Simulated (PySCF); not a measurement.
Gas-phase reaction: 2 SbF5 + 3 Br2 = 2 SbBr3 + 5 F2

Energies from PySCF, thermal terms from the rigid-rotor harmonic-oscillator model, ideal gas at 1 bar. † marks an energy on the PBE0/def2-TZVP geometry and frequencies. All species are closed-shell singlets. B3LYP is the form with VWN-RPA correlation. Sb: scalar-relativistic def2 core potential, no spin-orbit coupling. Br: all electrons, no relativistic terms. The harmonic model lacks anharmonicity and excited electronic states, which grow with temperature; levels with a mode under 35 cm⁻¹ are left out. Soft modes under 120 cm⁻¹ make the harmonic entropy rough for SbF5, SbBr3.

ΔH° and ΔS° at 298 K: B3LYP/def2-TZVP† 1951 kJ, 332 J/K; HF/def2-TZVP† 2186 kJ, 332 J/K; M06-2X/def2-TZVP† 2164 kJ, 332 J/K.

Problem. With the heat capacities included, give log10 K (1 bar) at 600, 1200, 1400, 1800, 2000 K from B3LYP/def2-TZVP†, HF/def2-TZVP†, M06-2X/def2-TZVP†.

Solution. 
```tsv
T (K)	B3LYP/def2-TZVP†	HF/def2-TZVP†	M06-2X/def2-TZVP†
600	-152.6	-173.1	-171.1
1200	-68.2	-78.4	-77.4
1400	-56.2	-64.9	-64.1
1800	-40.2	-47.1	-46.4
2000	-34.7	-40.8	-40.2
```
